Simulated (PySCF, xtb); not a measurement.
BH3Na, SMILES [BH3-][Na], charge -1.

GFN2-xTB in xtb at its own geometry gives an orbital gap of 1.47 eV.

Geometry optimised at B3LYP-D3(BJ)/def2-TZVPD.

### Question
What does r2SCAN/def2-TZVPD (PySCF) give? (The exact figures need the calculation; the answer reports its results.)

### Answer
gap 0.93 eV (levels 0.84 and 1.77 eV).
